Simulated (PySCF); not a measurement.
Gas-phase reaction: 3 CHF + 3 HF + C₃H₆ (cyclic) = 6 CH₂F

Computed with PySCF and rigid-rotor harmonic-oscillator thermochemistry at 1 bar. † marks an energy on the PBE0/def2-TZVP geometry and frequencies; other levels use their own. 6-31G* has spherical d functions here. Open shells (unrestricted): CH₂F (multiplicity 2); the rest are closed-shell singlets. B3LYP is the form with VWN-RPA correlation. CHF, CH₂F: computed as isolated molecules; such fragments, hydroxides, amides, oligomers or adducts are transient or little studied in the gas. The harmonic model lacks anharmonicity and excited electronic states, which grow with temperature; levels with a mode under 35 cm⁻¹ are left out.

ΔH° and ΔS° at 298 K: B3LYP/6-31G* -83 kJ, -16 J/K; BLYP/def2-TZVP† 22 kJ, -11 J/K; HF/def2-TZVP† -165 kJ, -11 J/K; M06-2X/def2-TZVP† 86 kJ, -11 J/K; PBE0/def2-SVP† -57 kJ, -11 J/K.

Q: With the heat capacities included, give log10 K (1 bar) at 800, 1000, 1200, 1600, 2000 K from B3LYP/6-31G*, BLYP/def2-TZVP†, HF/def2-TZVP†, M06-2X/def2-TZVP†, PBE0/def2-SVP†.

A: 
```
T (K)  B3LYP/6-31G*  BLYP/def2-TZVP†  HF/def2-TZVP†  M06-2X/def2-TZVP†  PBE0/def2-SVP†
-----  ------------  ---------------  -------------  -----------------  --------------
800             4.5             -2.0           10.2               -6.2             3.1
1000            3.4             -1.7            8.0               -5.1             2.4
1200            2.7             -1.5            6.6               -4.3             1.9
1600            1.8             -1.3            4.8               -3.4             1.3
2000            1.2             -1.1            3.8               -2.8             1.0
```
